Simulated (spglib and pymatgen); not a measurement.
Space group R-3m, hexagonal axes (No. 166); a = b = 5.2698 Å, c = 11.4317 Å, α = β = 90.00°, γ = 120.00°

| atom | site | symmetry | x | y | z |
|---|---|---|---|---|---|
| Er | 6c | 3m | 0.0000 | 0.0000 | 0.3708 |
| Al | 3a | -3m | 0.0000 | 0.0000 | 0.0000 |
| Co | 9d | .2/m | 0.5000 | 0.5000 | 0.5000 |

The cell is strained by +3 % along [110]; perpendicular directions and fractional coordinates are kept.

Task: Which space group has the crystal after this change?

Result: Monoclinic, point group 2/m (order 4, from 12), Pearson symbol mS12. (No energy is implied.) Sites in one of the equivalent settings:

Space group C2/m (No. 12); a = 8.206 Å, b = 5.428 Å, c = 4.876 Å, α = 90.00°, β = 119.63°, γ = 90.00°

```
atom  site  symmetry       x       y       z
----  ----  --------  ------  ------  ------
Er      4i         m  0.1292  0.5000  0.3708
Al      2a       2/m  0.0000  0.0000  0.0000
Co      2c       2/m  0.5000  0.5000  0.5000
Co      4e        -1  0.2500  0.2500  0.0000
```

Structure: Materials Project mp-1225069, relaxed with DFT. Worked out with spglib and pymatgen to 0.01 Å.
